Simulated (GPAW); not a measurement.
# Ti K-edge XANES of rock-salt (TiN)₁₋ₓ(TiC)ₓ at x = 0.125, part 2 of 3

What does the Ti K edge look like in rock-salt (TiN)₁₋ₓ(TiC)ₓ at x = 0.125?

GPAW 26.7.0; X-ray absorption from dipole matrix elements to empty bands, plane-wave PAW PBE.

So far. Step 3 (The field without a hole): The mesh shows no gap, so the system is treated as a metal and the core electron is put at the Fermi level (neutral cell).

### Step 5. Spectrum with XCH, Ti atom 3

The holes are 6.0 Å apart. In GPAW the data set carries the hole's charge, so charge=0 means a charged cell and charge=-1 a neutral one. The excited electron is kept in the cell, where it fills the lowest empty states and screens the hole. After the field has converged, empty bands are computed with the density fixed and the dipole matrix elements are summed.

The absorber has 1 C at 2.11 Å, 4 N at 2.12 Å and 1 N at 2.14 Å (octahedral).

Input file xas.py:

```python
import numpy as np
from ase import Atoms
from ase.parallel import parprint, paropen
from gpaw import GPAW, PW, FermiDirac, Mixer, MixerDif, setup_paths
from gpaw.test import gen
setup_paths.insert(0, '.')
gen('Ti', name='fch1s', xcname='PBE', corehole=(1, 0, 1), write_xml=True)
from gpaw.mpi import world
world.barrier()

atoms = Atoms('TiNTiNTiNTiCTiNTiNTiNTiN',
    cell=[[0, 4.251, 4.251],
     [4.251, 0, 4.251],
     [4.251, 4.251, 0]],
    scaled_positions=[[0.0010433, 0.9993943, 0.0001892],
     [0.7506072, 0.2495399, 0.2499539],
     [0.9984797, 0.9981187, 0.5018889],
     [0.7507127, 0.2496954, 0.7499343],
     [0.9984326, 0.5019173, 0.9982498],
     [0.7506075, 0.7497843, 0.250189],
     [0.9987167, 0.5016285, 0.5022038],
     [0.7505516, 0.7498302, 0.7502476],
     [0.50244, 0.9981834, 0.9978258],
     [0.2504576, 0.2497779, 0.2501789],
     [0.5024211, 0.9972438, 0.502039],
     [0.2505384, 0.2496836, 0.7501155],
     [0.5027765, 0.5013924, 0.9982489],
     [0.2507708, 0.7497048, 0.2500207],
     [0.5003212, 0.4996374, 0.4998902],
     [0.2506021, 0.7496207, 0.7499847]],
    pbc=True)
atoms.calc = calc = GPAW(legacy_gpaw=True, mode=PW(500, force_complex_dtype=True), xc='PBE', setups={2: 'fch1s'},
    kpts={'size': (5, 5, 5), 'gamma': True}, occupations=FermiDirac(0.1),
    charge=-1, mixer=Mixer(0.1, 5, 50), maxiter=150,
    convergence={'density': 0.0001, 'eigenstates': 1e-6}, txt='scf.txt')
energy = atoms.get_potential_energy() + calc.get_reference_energy()
ef = calc.get_fermi_level()
out = dict(energy=energy, fermi=ef, forces=atoms.get_forces().tolist())
parprint(f'all-electron energy {energy:.4f} eV, Fermi level {ef:.4f} eV')
ev = np.array([[calc.get_eigenvalues(k, s) for k in range(len(calc.get_ibz_k_points()))] for s in range(calc.get_number_of_spins())])
out['homo'], out['lumo'], out['counts'] = ev[ev < ef].max(), ev[ev > ef].min(), sorted(set((ev < ef).sum((0, 2)).tolist()))
out['filled'] = (ev[:, 0] < ef).sum(1).tolist()

from ase.units import Ha
from gpaw.xas import dipole_matrix_elements
nb = int(calc.get_number_of_electrons() / 2) + 121
top, nb = nb, nb + 8 + nb // 12
nscf = calc.fixed_density(kpts={'size': (6, 6, 6), 'gamma': True}, nbands=nb,
    convergence={'bands': top, 'eigenstates': 5e-3}, maxiter=60, txt='nscf.txt')
cell = atoms.cell.array
ops = [cell.T @ U.T @ np.linalg.inv(cell.T) for U in nscf.wfs.kd.symmetry.op_scc]
E = np.arange(-6, 30, 0.1)
fwhm = np.interp(E, [4, 25], [0.94, 3.5])
Y, X, zero, highest = 0, 0, 1e9, 1e9
for spin in range(nscf.get_number_of_spins()):
    wfs = nscf.wfs
    mine = wfs.bd.get_slice()  # this rank's bands
    A = dipole_matrix_elements(wfs.setups[2])
    eps = np.zeros((wfs.kd.nibzkpts, nb))
    d = np.zeros((3, A.shape[1], wfs.kd.nibzkpts, nb), complex)
    for kpt in wfs.kpt_u:
        if kpt.s == spin and 2 in kpt.P_ani:
            eps[kpt.k, mine] = kpt.eps_n * Ha
            d[:, :, kpt.k, mine] = (kpt.weight * wfs.nspins / 2) ** 0.5 * np.inner(A, kpt.P_ani[2])
    world.sum(eps)
    world.sum(d)
    T = np.einsum('amkn,bmkn->abkn', d, d.conj()).real
    T = sum(np.einsum('ai,ijkn,bj->abkn', R, T, R) for R in ops) / len(ops)
    empty = eps > ef
    zero, highest = min(zero, eps[empty].min()), min(highest, eps[:, top - 1].min())
    lines = [(eps, T, empty)] if spin == 0 else lines + [(eps, T, empty)]
for eps, T, empty in lines:
    f = np.einsum('aakn->akn', T).reshape(3, -1)
    x = eps.ravel() - zero
    w = np.interp(x, E, fwhm) / 2.35482
    g = np.exp(-0.5 * ((E[:, None] - x) / w) ** 2) / (w * (2 * np.pi) ** 0.5)
    Y = Y + (f * empty.ravel()) @ g.T
    X = X + (f * ~empty.ravel()) @ g.T
out.update(E=E.round(2).tolist(), xas=Y.tolist(), xes=X.tolist(), zero=zero, valid=highest - zero, nk=len(eps), nb=nb)
for i in range(0, len(E), 10):
    parprint(f'{E[i]:7.2f}', *(f'{v:10.3e}' for v in Y[:, i]))
import json
with paropen('out.json', 'w') as f:
    json.dump(out, f)
```

Launch:

```console
> OMP_NUM_THREADS=1 mpirun -n 4 gpaw python xas.py
```

Numbers of over 12 decimals in the logs are rounded to 6 here.

The log of the run:

```text
Input parameters:
  charge: -1
  convergence: {density: 0.0001,
                eigenstates: 1e-06}
  kpts: {gamma: True,
         size: (5, 5, 5)}
  maxiter: 150
  mixer: {backend: pulay,
          beta: 0.1,
          method: separate,
          nmaxold: 5,
          weight: 50}
  mode: {ecut: 500.0,
         force_complex_dtype: True,
         name: pw}
  occupations: {fixmagmom: False,
                name: fermi-dirac,
                width: 0.1}
  setups: {2: fch1s}
  xc: PBE

Initialize ...

[... PAW data sets ...]

Reference energy: -192196.205053  # eV

Spin-paired calculation

[... convergence settings ...]
Symmetries present (total): 1
  [... symmetry matrices ...]

125 k-points: 5 x 5 x 5 Monkhorst-Pack grid
63 k-points in the irreducible part of the Brillouin zone
       k-points in crystal coordinates                weights
   0:     0.00000000    0.00000000    0.00000000          1/125
   1:     0.00000000    0.00000000    0.20000000          2/125
   2:     0.00000000    0.00000000    0.40000000          2/125
   3:     0.00000000    0.20000000   -0.40000000          2/125
   4:     0.00000000    0.20000000   -0.20000000          2/125
   5:     0.00000000    0.20000000    0.00000000          2/125
   6:     0.00000000    0.20000000    0.20000000          2/125
   7:     0.00000000    0.20000000    0.40000000          2/125
   8:     0.00000000    0.40000000   -0.40000000          2/125
   9:     0.00000000    0.40000000   -0.20000000          2/125
          ...
  62:     0.40000000    0.40000000    0.40000000          2/125

Wave functions: Plane wave expansion
  Cutoff energy: 500.000 eV
  Number of coefficients (min, max): 3839, 3912
  Pulay-stress correction: 0.000000 eV/Ang^3 (de/decut=0.000000)
  Using FFTW library
  Wavefunction extrapolation:
    Improved wavefunction reuse through dual PAW basis

Occupation numbers: Fermi-Dirac:
  width: 0.1000  # eV

Eigensolver
   Davidson(niter=2)

Densities:
  Coarse grid: 32*32*32 grid
  Fine grid: 64*64*64 grid
  Total Charge: 0.000000

Density mixing:
  Method: separate
  Backend: pulay
  Linear mixing parameter: 0.1
  old densities: 5
  Width of damping distribution: 1.1
  Damping of long wavelength oscillations: 50

[... Hamiltonian set-up ...]
Number of atoms: 16
Number of atomic orbitals: 136
Number of bands in calculation: 86
Number of valence electrons: 136
Bands to converge: occupied

... initialized

Initializing position-dependent things.

Density initialized from atomic densities
Creating initial wave functions:
  86 bands from LCAO basis set

                     Ti
                       Ti

                Ti   C     Ti
               N    Ti
                N    Ti

          N    Ti   N
              N
               N
            Ti
        N

Atomic positions and initial magnetic moments

Positions:
   0 Ti     4.249229    0.005239    4.252860    ( 0.0000,  0.0000,  0.0000)
   1 N      2.123348    4.253385    4.251625    ( 0.0000,  0.0000,  0.0000)
   2 Ti     6.376532    6.378067    8.487540    ( 0.0000,  0.0000,  0.0000)
   3 N      4.249426    6.379250    4.252735    ( 0.0000,  0.0000,  0.0000)
   4 Ti     6.377210    8.487897    6.377987    ( 0.0000,  0.0000,  0.0000)
   5 N      4.250886    4.254386    6.378166    ( 0.0000,  0.0000,  0.0000)
   6 Ti     4.267291    6.380413    6.377967    ( 0.0000,  0.0000,  0.0000)
[...]
13 N      4.249833    2.128865    4.253022    ( 0.0000,  0.0000,  0.0000)
  14 Ti     4.248992    4.251899    4.250824    ( 0.0000,  0.0000,  0.0000)
  15 N      6.374823    4.253494    4.251947    ( 0.0000,  0.0000,  0.0000)

Unit cell:
           periodic     x           y           z      points  spacing
  1. axis:    yes    0.000000    4.251000    4.251000    32     0.1534
  2. axis:    yes    4.251000    0.000000    4.251000    32     0.1534
  3. axis:    yes    4.251000    4.251000    0.000000    32     0.1534

  Lengths:   6.011822   6.011822   6.011822
  Angles:   60.000000  60.000000  60.000000

Effective grid spacing dv^(1/3) = 0.1674

iter:   1  -190.105759
iter:   2  -164.118106   -0.07  -0.88
iter:   3  -157.129763   -0.36  -1.11
iter:   4  -157.986668   +0.05  -1.23
iter:   5  -157.735163   -0.28  -1.34
iter:   6  -156.095337   -1.02  -1.57
iter:   7  -157.665696   -0.39  -1.60
iter:   8  -157.225106   -0.96  -1.33
iter:   9  -155.679240   -0.66  -1.57
iter:  10  -154.698167   -1.18  -1.75
iter:  11  -154.751609   -1.90  -2.60
iter:  12  -154.715416c  -2.14  -2.38
iter:  13  -154.718534c  -2.60  -2.85
iter:  14  -154.721071c  -2.99  -2.92
iter:  15  -154.721185c  -3.29  -2.89
iter:  16  -154.721471c  -3.76  -2.88
iter:  17  -154.723912c  -3.79  -2.86
iter:  18  -154.719286c  -3.66  -2.81
[...]
iter:  22  -154.718070c  -4.72  -3.32
iter:  23  -154.718305c  -4.38  -3.72
iter:  24  -154.718109c  -5.21  -3.82
iter:  25  -154.718114c  -5.94  -4.12c
iter:  26  -154.718124c  -5.84  -4.24c
iter:  27  -154.718102c  -6.71c -4.42c

Converged after 27 iterations.

Dipole moment: (1.354625, 0.944397, 1.108931) |e|*Ang

Energy contributions relative to reference atoms: (reference = -192196.205053)

Kinetic:       +133.550598
Potential:     -139.360109
External:        +0.000000
XC:            -148.003194
Entropy (-ST):   -0.217384
Local:           -0.796705
SIC:             +0.000000
--------------------------
Free energy:   -154.826794
Extrapolated:  -154.718102

Showing only first 2 kpts
 Kpt  Band  Eigenvalues  Occupancy
  0    66     10.60876    2.00000
  0    67     11.41757    1.99726
  0    68     11.41771    1.99726
  0    69     11.42439    1.99707

  1    66     10.35880    2.00000
  1    67     11.66687    1.96734
  1    68     11.66885    1.96669
[...]
Fermi level: 12.07669

No gap
No difference between direct/indirect transitions

Forces in eV/Ang:
  0 Ti    0.01227   -0.01707   -0.00091
  1 N     0.01265   -0.02914    0.01054
  2 Ti   -0.00760   -0.00021   -0.56617
  3 N     0.04307    0.00162    0.00622
  4 Ti   -0.00494   -0.00493    0.04385
  5 N    -0.01473   -0.00924   -0.00505
  6 Ti    0.01095   -0.00397    0.03159
[...]
13 N    -0.03092   -0.00690   -0.00004
 14 Ti    0.00822    0.01672    0.01515
 15 N     0.00484    0.03914    0.00489
Scalar-relativistic atomic PBE calculation for Ti (Titanium, Z=22)
Core hole in 1s state (1s occupation: 1.0)
600 radial gridpoints.
|------------------------------------------------|
|------------------------------------------------|
[... the atom generator's iteration count ...]

Energy contributions:
-------------------------
Kinetic:     +674.447474
XC:           -35.419629
Potential:  -1308.910167
-------------------------
Total:       -669.882321

state      eigenvalue         ekin         rmax
-----------------------------------------------
1s^1.0 :  -188.328446   241.595575        0.045
2s^2.0 :   -22.066272    44.136720        0.261
2p^6.0 :   -19.008306    43.727640        0.209
3s^2.0 :    -2.998602     9.442615        0.829
3p^6.0 :    -2.109826     8.339293        0.841
3d^2.0 :    -0.656112     5.317940        0.856
4s^2.0 :    -0.453889     1.327875        2.530
4p^0.0 :    -0.294989     0.947178        2.971
-----------------------------------------------
(units: Bohr and Hartree)

Generating PAW setup
Kinetic energy of the core from tauc = 595.323382
Cutoffs:
rc(s)=2.400
rc(p)=2.000
rc(d)=2.000
rc(vbar)=1.800
rc(comp)=2.300
rc(nct)=2.400

Kinetic energy of the core states: 592.234858
Charge: 1.0
Core electrons: 9.0
Valence electrons: 12.0
Pseudo-core charge: 0.000000
Shape function alpha=1.890
Pseudo-electron charge 5.313599
state    eigenvalue         norm
--------------------------------
3s(2) :    -2.998602     0.216592
4s(2) :    -0.453889     1.019903
3p(6) :    -2.109826     0.333325
4p(0) :    -0.294989     0.968752
3d(2) :    -0.656112     0.420330
*d    :     0.343888
--------------------------------

Diagonalizing with gridspacing h=0.050

state   all-electron     PAW
-------------------------------
3s:      -2.998602    -2.998884
3p:      -2.109826    -2.110472
3d:      -0.656112    -0.656704
*f:                   -0.028297
-------------------------------
all-electron energy -192350.9232 eV, Fermi level 12.0767 eV
[...]
27.00  4.579e-07  4.579e-07  4.576e-07
  28.00  5.372e-07  5.371e-07  5.509e-07
  29.00  5.758e-07  5.756e-07  5.979e-07
```

Wall time 9.9 min (4 MPI ranks of Arm Neoverse V2, shared host); peak memory 1.1 GiB.

The Ti K spectrum, Ti atom 3, excited-electron core hole (neutral cell) (energy from the lowest empty level; intensity scaled to a mean of 1 over the first 20 eV):

```csv
E (eV),isotropic,ε ∥ x,ε ∥ z
-2.00,0.00,0.00,0.00
-1.25,0.00,0.00,0.00
-0.50,0.00,0.00,0.01
0.25,0.03,0.02,0.04
1.00,0.06,0.06,0.07
1.75,0.13,0.12,0.13
2.50,0.18,0.15,0.26
3.25,0.19,0.16,0.24
4.00,0.47,0.43,0.54
4.75,0.45,0.40,0.55
5.50,0.20,0.17,0.26
6.25,0.14,0.14,0.13
7.00,0.31,0.33,0.27
7.75,0.61,0.65,0.51
8.50,0.79,0.87,0.63
9.25,0.80,0.87,0.67
10.00,0.76,0.77,0.73
10.75,0.78,0.77,0.79
11.50,0.96,1.00,0.90
12.25,1.31,1.38,1.16
13.00,1.53,1.58,1.43
13.75,1.58,1.59,1.56
14.50,1.66,1.68,1.63
15.25,1.89,1.94,1.79
16.00,2.25,2.34,2.06
16.75,2.53,2.64,2.32
17.50,2.45,2.52,2.32
18.25,2.01,2.02,2.01
19.00,1.52,1.49,1.60
19.75,1.21,1.16,1.30
20.50,1.06,1.03,1.12
21.25,0.97,0.95,0.99
22.00,0.88,0.88,0.88
22.75,0.80,0.81,0.79
23.50,0.75,0.76,0.73
24.25,0.72,0.73,0.70
25.00,0.74,0.75,0.72
25.75,0.81,0.82,0.79
26.50,0.93,0.94,0.92
27.25,1.09,1.09,1.09
28.00,1.23,1.22,1.25
28.75,1.31,1.29,1.34
29.50,1.33,1.31,1.37
```

Main maxima below 29 eV (height): 4.3 eV (0.52), 8.9 eV (0.81) and 17.0 eV (2.56). A K edge sees empty p states. The first eV above the zero hold little dipole weight, as the lowest empty bands are of d character; the main edge, of 4p character, rises through 0.6 near 8 eV above the zero.

The total-energy difference is 4984.00 eV. One term is added: -22.82 eV, since the hole is spin-paired here and a spin-polarised one costs that much less in the free atom (computed apart). The photon energy is then 4961.18 eV. The tabulated edge of the element is 4966 eV. The functional leaves an error of a few eV in such absolute values.

### Step 6. Cell without a hole, the energy reference

The absorbing element, whose data set is made anew, changes for the next run, so it gets a reference energy of its own.

Input file scf.py:

```python
import numpy as np
from ase import Atoms
from ase.parallel import parprint, paropen
from gpaw import GPAW, PW, FermiDirac, Mixer, MixerDif, setup_paths
from gpaw.test import gen
setup_paths.insert(0, '.')
gen('N', name='nch1s', xcname='PBE', corehole=(1, 0, 0), write_xml=True)
from gpaw.mpi import world
world.barrier()

atoms = Atoms('TiNTiNTiNTiCTiNTiNTiNTiN',
    cell=[[0, 4.251, 4.251],
     [4.251, 0, 4.251],
     [4.251, 4.251, 0]],
    scaled_positions=[[0.0010433, 0.9993943, 0.0001892],
     [0.7506072, 0.2495399, 0.2499539],
     [0.9984797, 0.9981187, 0.5018889],
     [0.7507127, 0.2496954, 0.7499343],
     [0.9984326, 0.5019173, 0.9982498],
     [0.7506075, 0.7497843, 0.250189],
     [0.9987167, 0.5016285, 0.5022038],
     [0.7505516, 0.7498302, 0.7502476],
     [0.50244, 0.9981834, 0.9978258],
     [0.2504576, 0.2497779, 0.2501789],
     [0.5024211, 0.9972438, 0.502039],
     [0.2505384, 0.2496836, 0.7501155],
     [0.5027765, 0.5013924, 0.9982489],
     [0.2507708, 0.7497048, 0.2500207],
     [0.5003212, 0.4996374, 0.4998902],
     [0.2506021, 0.7496207, 0.7499847]],
    pbc=True)
atoms.calc = calc = GPAW(legacy_gpaw=True, mode=PW(500, force_complex_dtype=True), xc='PBE', setups={1: 'nch1s'},
    kpts={'size': (5, 5, 5), 'gamma': True}, occupations=FermiDirac(0.1),
    charge=0, mixer=Mixer(0.1, 5, 50), maxiter=150,
    convergence={'density': 0.0001, 'eigenstates': 1e-6}, txt='scf.txt')
energy = atoms.get_potential_energy() + calc.get_reference_energy()
ef = calc.get_fermi_level()
out = dict(energy=energy, fermi=ef, forces=atoms.get_forces().tolist())
parprint(f'all-electron energy {energy:.4f} eV, Fermi level {ef:.4f} eV')
ev = np.array([[calc.get_eigenvalues(k, s) for k in range(len(calc.get_ibz_k_points()))] for s in range(calc.get_number_of_spins())])
out['homo'], out['lumo'], out['counts'] = ev[ev < ef].max(), ev[ev > ef].min(), sorted(set((ev < ef).sum((0, 2)).tolist()))
out['filled'] = (ev[:, 0] < ef).sum(1).tolist()
import json
with paropen('out.json', 'w') as f:
    json.dump(out, f)
```

Launch:

```console
> OMP_NUM_THREADS=1 mpirun -n 4 gpaw python scf.py
```

The log of the run:

```text
Input parameters:
  convergence: {density: 0.0001,
                eigenstates: 1e-06}
  kpts: {gamma: True,
         size: (5, 5, 5)}
  maxiter: 150
  mixer: {backend: pulay,
          beta: 0.1,
          method: separate,
          nmaxold: 5,
          weight: 50}
  mode: {ecut: 500.0,
         force_complex_dtype: True,
         name: pw}
  occupations: {fixmagmom: False,
                name: fermi-dirac,
[...]
2s(2) :    -0.682897     1.073459
*s    :     0.317103
2p(3) :    -0.260504     0.953429
*p    :     0.739496
*d    :     0.000000
--------------------------------

Diagonalizing with gridspacing h=0.050

state   all-electron     PAW
-------------------------------
2s:      -0.682897    -0.683965
2p:      -0.260504    -0.262602
*d:                    0.047814
*f:                    0.075943
-------------------------------
all-electron energy -197334.9208 eV, Fermi level 12.1291 eV
[key lines of the parts left out:]
Converged after 28 iterations.
Dipole moment: (1.360037, 0.948348, 1.121762) |e|*Ang
Free energy:   -143.211538
Fermi level: 12.12911
```

Run time: 3.9 min. Hardware: 4 MPI ranks; peak memory 0.45 GiB; 16 min of CPU time.

Reference energy: -197334.921 eV with the cores included.

[end of part 2 of 3]

[Banner, clock and machine lines of the logs are left out without a mark of their own.]

[Logs are printed without paths, hosts, clocks, repeated set-up lines and the standing remarks that a program may print on its own settings, such as how far it seeks lower states.]

[Hosts, paths, dates, database ids (printed as entryN), source tags and the programs' standing remarks are cut or masked in the printed files.]

[Lists of maxima count a maximum above −3 eV only where it reaches 4 % of the highest in the window and stands out from its surroundings by 2 % of it (1.5 % where it reaches 55 %); shoulders and weaker maxima are passed over, and of the rest the first, up to two pre-edge ones and the few strongest are named.]
